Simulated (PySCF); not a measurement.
Gas-phase reaction: 5 H2SiNH → 4 N + H3SiNH2 + 2 Si2H5

Method: PySCF energies plus ideal-gas RRHO corrections (1 bar). † marks an energy on the PBE0/def2-TZVP geometry and frequencies; other levels use their own. 6-31G* has spherical d functions here. Open shells (unrestricted): N (multiplicity 4), Si2H5 (multiplicity 2); the rest are closed-shell singlets. B3LYP is the form with VWN-RPA correlation. H2SiNH, H3SiNH2, Si2H5: computed as isolated molecules; such fragments, hydroxides, amides, oligomers or adducts are transient or little studied in the gas. The harmonic model lacks anharmonicity and excited electronic states, which grow with temperature; levels with a mode under 35 cm⁻¹ are left out. Internal rotation in H3SiNH2, Si2H5 is treated as a harmonic vibration of one conformer, which makes the entropy rough.

| level | ΔE electronic, kJ | ΔH°(298 K), kJ | ΔS°(298 K), J/K | ΔG°(2000 K), kJ |
|---|---|---|---|---|
| B3LYP/6-31G* | 1384 | 1350 | 232 | 814 |
| B3LYP/def2-TZVP† | 1520 | 1484 | 233 | 945 |
| BLYP/def2-TZVP† | 1658 | 1622 | 233 | 1083 |
| HF/def2-TZVP† | 274 | 239 | 233 | -300 |
| PBE/def2-TZVP† | 1652 | 1616 | 233 | 1077 |
| PBE0/def2-QZVP† | 1459 | 1423 | 233 | 884 |
| PBE0/def2-SVP† | 1361 | 1325 | 233 | 786 |
| PBE0/def2-TZVP | 1435 | 1399 | 233 | 860 |
| r2SCAN/def2-TZVP† | 1424 | 1389 | 233 | 849 |
ΔH° is lowest at HF/def2-TZVP† and highest at BLYP/def2-TZVP†. No reference value is set beside these.
